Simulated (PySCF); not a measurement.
H₅Ge₂, doublet, geometry from GFN2-xTB, atoms displaced at random by about 0.03 Å a coordinate; B3LYP/STO-3G, gradient by finite differences run with PySCF.

The PySCF input:
```python
from pyscf import gto, scf, dft

mol = gto.M(
    atom='''
Ge    1.247491    0.064768    0.207231
Ge   -1.186554   -0.055730   -0.138208
H     1.754912    0.619135   -1.131325
H     1.725773   -1.393945   -0.092871
H    -1.870399   -0.733853    0.994102
H    -1.750955    1.357694   -0.252039
H    -1.600949   -0.908072   -1.370665
''',
    basis='sto-3g',
    charge=0,
    spin=1,
    verbose=4,
)

mf = dft.UKS(mol)
mf.xc = 'b3lyp'
mf.conv_tol = 1e-11
mf.kernel()
scan, done = mf.as_scanner(), []
scan.scf_summary = {}
def energy(d):
    c = mol.atom_coords()
    c[5, 0] += d
    e = scan(mol.set_geom_(c, unit='Bohr', inplace=False))
    done.append(scan.converged)
    return e
h = 0.05
fd = (energy(h) - energy(-h)) / (2 * h)
print('dE/dx =', fd)
```

What does PySCF print? Leave out banner, timings and long lists.


```
PySCF version 2.14.0

[INPUT] verbose = 4
[INPUT] num. atoms = 7
[INPUT] num. electrons = 69
[INPUT] charge = 0
[INPUT] spin (= nelec alpha-beta = 2S) = 1
[INPUT] symmetry False subgroup None
[INPUT] Mole.unit = angstrom
[INPUT] Symbol           X                Y                Z      unit          X                Y                Z       unit  Magmom
[...]
nuclear repulsion = 302.921894065885
number of shells = 21
number of NR pGTOs = 123
number of NR cGTOs = 41
basis = sto-3g
ecp = {}

******** <class 'pyscf.dft.uks.UKS'> ********
method = UKS
initial guess = minao
damping factor = 0
level_shift factor = 0
DIIS = <class 'pyscf.scf.diis.CDIIS'>
diis_start_cycle = 1
diis_space = 8
diis_damp = 0
SCF conv_tol = 1e-11
SCF conv_tol_grad = None
SCF max_cycles = 50
direct_scf = True
direct_scf_tol = 1e-13
number electrons alpha = 35  beta = 34
XC library pyscf.dft.libxc version 7.1.2
    S. Lehtola, C. Steigemann, M. J. T. Oliveira, and M. A. L. Marques,  SoftwareX 7, 1–5 (2018)
XC functionals = b3lyp
    P. J. Stephens, F. J. Devlin, C. F. Chabalowski, and M. J. Frisch,  J. Phys. Chem. 98, 11623 (1994)
radial grids:
    Treutler-Ahlrichs [JCP 102, 346 (1995); DOI:10.1063/1.469408] (M4) radial grids

becke partition: Becke, JCP 88, 2547 (1988); DOI:10.1063/1.454033
pruning grids: <function nwchem_prune>
grids dens level: 3
symmetrized grids: False
atomic radii adjust function: <function treutler_atomic_radii_adjust>
small_rho_cutoff = 0
Set gradient conv threshold to 3.16228e-06
tot grids = 90320
init E= -4104.09652534448

cycle= 1 E= -4108.89652410674  delta_E= -4.8  |g|= 0.403  |ddm|= 2.02

cycle= 2 E= -4108.57366061224  delta_E= 0.323  |g|= 0.725  |ddm|= 2.09
cycle= 3 E= -4109.02936179372  delta_E= -0.456  |g|= 0.117  |ddm|= 1.67
cycle= 4 E= -4109.04003067879  delta_E= -0.0107  |g|= 0.0429  |ddm|= 0.26
cycle= 5 E= -4109.04161360643  delta_E= -0.00158  |g|= 0.0177  |ddm|= 0.107
cycle= 6 E= -4109.04192942647  delta_E= -0.000316  |g|= 0.0025  |ddm|= 0.0371
cycle= 7 E= -4109.04194538164  delta_E= -1.6e-05  |g|= 0.000669  |ddm|= 0.0134
cycle= 8 E= -4109.04194956589  delta_E= -4.18e-06  |g|= 0.00046  |ddm|= 0.0071
cycle= 9 E= -4109.04195296298  delta_E= -3.4e-06  |g|= 0.000199  |ddm|= 0.00939
cycle= 10 E= -4109.04195390233  delta_E= -9.39e-07  |g|= 5.55e-05  |ddm|= 0.00702
cycle= 11 E= -4109.04195394209  delta_E= -3.98e-08  |g|= 2.83e-05  |ddm|= 0.00113
cycle= 12 E= -4109.04195395467  delta_E= -1.26e-08  |g|= 1.8e-05  |ddm|= 0.000513
[...]
converged SCF energy = -4109.04195396578  <S^2> = 0.75097263  2S+1 = 2.0009724
converged SCF energy = -4109.042561708  <S^2> = 0.75096631  2S+1 = 2.0009661
[...]
   6 H     -1.777413860546   1.357694000000  -0.252039000000 AA   -3.358825406438   2.565669820965  -0.476284682709 Bohr
   7 H     -1.600949000000  -0.908072000000  -1.370665000000 AA   -3.025355149396  -1.716007381386  -2.590181458527 Bohr

******** <class 'pyscf.scf.hf.UKS_Scanner'> ********
method = UKS_Scanner
initial guess = minao
damping factor = 0
level_shift factor = 0
DIIS = <class 'pyscf.scf.diis.CDIIS'>
diis_start_cycle = 1
diis_space = 8
diis_damp = 0
SCF conv_tol = 1e-11
SCF conv_tol_grad = None
SCF max_cycles = 50
direct_scf = True
direct_scf_tol = 1e-13
number electrons alpha = 35  beta = 34
XC library pyscf.dft.libxc version 7.1.2
    S. Lehtola, C. Steigemann, M. J. T. Oliveira, and M. A. L. Marques,  SoftwareX 7, 1–5 (2018)
XC functionals = b3lyp
    P. J. Stephens, F. J. Devlin, C. F. Chabalowski, and M. J. Frisch,  J. Phys. Chem. 98, 11623 (1994)
radial grids:
    Treutler-Ahlrichs [JCP 102, 346 (1995); DOI:10.1063/1.469408] (M4) radial grids

becke partition: Becke, JCP 88, 2547 (1988); DOI:10.1063/1.454033
pruning grids: <function nwchem_prune>
grids dens level: 3
symmetrized grids: False
atomic radii adjust function: <function treutler_atomic_radii_adjust>
small_rho_cutoff = 0
Set gradient conv threshold to 3.16228e-06
tot grids = 90320
init E= -4109.03812719265
cycle= 1 E= -4109.04121602762  delta_E= -0.00309  |g|= 0.00409  |ddm|= 0.0424
cycle= 2 E= -4109.04122613607  delta_E= -1.01e-05  |g|= 0.00366  |ddm|= 0.0192
cycle= 3 E= -4109.04123832561  delta_E= -1.22e-05  |g|= 0.000463  |ddm|= 0.0083
cycle= 4 E= -4109.04123860364  delta_E= -2.78e-07  |g|= 0.00013  |ddm|= 0.00148
cycle= 5 E= -4109.04123866512  delta_E= -6.15e-08  |g|= 5.08e-05  |ddm|= 0.000824
cycle= 6 E= -4109.04123868964  delta_E= -2.45e-08  |g|= 3.68e-05  |ddm|= 0.000512
cycle= 7 E= -4109.04123871455  delta_E= -2.49e-08  |g|= 2.17e-05  |ddm|= 0.000736
cycle= 8 E= -4109.04123872885  delta_E= -1.43e-08  |g|= 8.44e-06  |ddm|= 0.000882
cycle= 9 E= -4109.04123872997  delta_E= -1.13e-09  |g|= 2.16e-06  |ddm|= 0.000264
cycle= 10 E= -4109.04123873005  delta_E= -8.19e-11  |g|= 1.2e-06  |ddm|= 4.57e-05
cycle= 11 E= -4109.04123873006  delta_E= -9.09e-12  |g|= 8.45e-07  |ddm|= 1.8e-05
Extra cycle  E= -4109.04123873009  delta_E= -2.18e-11  |g|= 6.64e-07  |ddm|= 9.74e-06
converged SCF energy = -4109.04123873009  <S^2> = 0.75097903  2S+1 = 2.0009788
dE/dx = -0.013229779187895474
```
